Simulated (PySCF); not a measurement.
Gas-phase reaction: 2 SnS + 4 O2 → Sn2O2 + 2 SO3

Energies from PySCF (xtb for GFN2), thermal terms from the rigid-rotor harmonic-oscillator model, ideal gas at 1 bar. † marks an energy on the PBE0/def2-TZVP geometry and frequencies; other levels use their own. CCSD(T) freezes the core. Open shells (unrestricted): O2 (multiplicity 3); the rest are closed-shell singlets. GFN2 has no spin-polarisation term. Sn: scalar-relativistic def2 core potential, no spin-orbit coupling. Sn2O2: computed as isolated molecules; such fragments, hydroxides, amides, oligomers or adducts are transient or little studied in the gas. CCSD(T) isn't extrapolated to the basis-set limit; its ΔH°(298 K) is -676.0 kJ in def2-SVP and -1176.5 kJ in def2-TZVPP. The harmonic model lacks anharmonicity and excited electronic states, which grow with temperature; levels with a mode under 35 cm⁻¹ are left out. Warning, large T1 diagnostic: SnS (CCSD(T)/def2-SVP†).

ΔH° and ΔS° at 298 K: CCSD(T)/def2-SVP† -676 kJ, -480 J/K; GFN2-xTB -2068 kJ, -463 J/K; M06-2X/def2-TZVP† -1190 kJ, -480 J/K.

Task: With the heat capacities included, give log10 K (1 bar) at 600, 800, 1000, 1200, 2000 K from CCSD(T)/def2-SVP†, GFN2-xTB, M06-2X/def2-TZVP†.

Result: 
```csv
T (K),CCSD(T)/def2-SVP†,GFN2-xTB,M06-2X/def2-TZVP†
600,33.7,155.9,78.4
800,19.0,111.0,52.6
1000,10.3,84.1,37.1
1200,4.5,66.2,26.8
2000,-6.9,30.6,6.5
```
